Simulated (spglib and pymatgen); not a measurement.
# Li$_{2}$TeO$_{3}$ in C2/m

Space group C2/m (No. 12); a = 5.092 Å, b = 9.445 Å, c = 13.046 Å, α = γ = 90.00°, β = 94.68°

```
atom  site  symmetry       x       y       z
----  ----  --------  ------  ------  ------
Li      8j         1  0.2035  0.1575  0.0684
Te      4i         m  0.2310  0.5000  0.1662
O       4i         m  0.3688  0.0000  0.1366
O       8j         1  0.3250  0.3500  0.0838
```

### Question
List all atoms of the conventional cell.

### Answer
24 atoms, in fractional coordinates:

```json
[
 {"atom": "Li", "x": "0.2035", "y": "0.1575", "z": "0.0684"},
 {"atom": "Li", "x": "0.2035", "y": "0.8425", "z": "0.0684"},
 {"atom": "Li", "x": "0.2965", "y": "0.3425", "z": "0.9316"},
 {"atom": "Li", "x": "0.2965", "y": "0.6575", "z": "0.9316"},
 {"atom": "Li", "x": "0.7035", "y": "0.3425", "z": "0.0684"},
 {"atom": "Li", "x": "0.7035", "y": "0.6575", "z": "0.0684"},
 {"atom": "Li", "x": "0.7965", "y": "0.1575", "z": "0.9316"},
 {"atom": "Li", "x": "0.7965", "y": "0.8425", "z": "0.9316"},
 {"atom": "Te", "x": "0.2310", "y": "0.5000", "z": "0.1662"},
 {"atom": "Te", "x": "0.2690", "y": "0.0000", "z": "0.8338"},
 {"atom": "Te", "x": "0.7310", "y": "0.0000", "z": "0.1662"},
 {"atom": "Te", "x": "0.7690", "y": "0.5000", "z": "0.8338"},
 {"atom": "O", "x": "0.1312", "y": "0.5000", "z": "0.8634"},
 {"atom": "O", "x": "0.3688", "y": "0.0000", "z": "0.1366"},
 {"atom": "O", "x": "0.6312", "y": "0.0000", "z": "0.8634"},
 {"atom": "O", "x": "0.8688", "y": "0.5000", "z": "0.1366"},
 {"atom": "O", "x": "0.1750", "y": "0.1500", "z": "0.9162"},
 {"atom": "O", "x": "0.1750", "y": "0.8500", "z": "0.9162"},
 {"atom": "O", "x": "0.3250", "y": "0.3500", "z": "0.0838"},
 {"atom": "O", "x": "0.3250", "y": "0.6500", "z": "0.0838"},
 {"atom": "O", "x": "0.6750", "y": "0.3500", "z": "0.9162"},
 {"atom": "O", "x": "0.6750", "y": "0.6500", "z": "0.9162"},
 {"atom": "O", "x": "0.8250", "y": "0.1500", "z": "0.0838"},
 {"atom": "O", "x": "0.8250", "y": "0.8500", "z": "0.0838"}
]
```

Coordinates from mp-559554 of the Materials Project (computed, not measured). Analysis: spglib and pymatgen, 0.01 Å.
